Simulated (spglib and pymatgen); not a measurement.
**HfVSi in P4/nmm**

Space group P4/nmm, origin choice 1 (No. 129); a = 3.6475 Å, b = 3.6475 Å, c = 7.1390 Å, α = 90.00°, β = 90.00°, γ = 90.00°

```csv
atom,site,symmetry,x,y,z
Hf,2c,4mm,0.0000,0.5000,0.3604
V,2a,-4m2,0.0000,0.0000,0.0000
Si,2c,4mm,0.5000,0.0000,0.2472
```

Q: How many optical modes are there at Γ, of which symmetry, and which show in IR and Raman spectra?

A: Point group 4/mmm, 6 atoms in the primitive cell, 18 modes. Γ = 2A1g + B1g + 3Eg + 3A2u + 3Eu. Acoustic: A2u + Eu. IR active: 2A2u + 2Eu. Raman active: 2A1g + B1g + 3Eg. Silent: none. (Labels as in phonopy's character tables, standard setting.)

Coordinates from mp-1018720 of the Materials Project (computed, not measured). (spglib and pymatgen; tolerance 0.01 Å.)
